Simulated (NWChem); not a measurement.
**Atomisation of C2H7ClOSi**

```xyz
12

O     -2.3751     0.4362     1.0667
C     -2.2411    -0.2868    -0.1555
C     -0.8964    -0.0078    -0.8339
Si     0.4853     0.0325     0.4691
Cl     2.3230    -0.1479    -0.5270
H     -2.4035     1.3857     0.8432
H     -2.3028    -1.3582     0.1292
H     -3.0959    -0.0906    -0.8470
H     -0.6562    -0.7743    -1.6014
H     -0.9018     0.9705    -1.3646
H      0.3634    -1.1254     1.4152
H      0.5381     1.3301     1.2195
```
Charge 0, spin multiplicity 1.

Everything below was run with NWChem. All single points use one geometry, from PBE/def2-SVP, with no frequency check, so it may be a saddle point. It is one conformer; others weren't searched.

Basis set: def2-SVP. The atomisation energy is electronic alone: no zero-point, thermal, spin-orbit or counterpoise terms. No value is extrapolated to the basis-set limit. Free atoms are single determinants with multiplicities O 3, C 3, Si 3, Cl 2, H 2. Correlated methods freeze the same cores in atoms and molecule, 13 orbitals in all.

B3LYP has NWChem's definition, with VWN1-RPA local correlation. The structure started from a generated list of species. No SCF solution was tested for a lower state. Open-shell Hartree-Fock references start from PBE0 orbitals.

Problem. For the atomisation energy, HF gives 766.6 kcal/mol and B3LYP gives 1022.0 kcal/mol. What do PBE0, PBE, MP2 give?

Solution. PBE0: 1031.4 kcal/mol; PBE: 1045.6 kcal/mol; MP2: 986.1 kcal/mol.
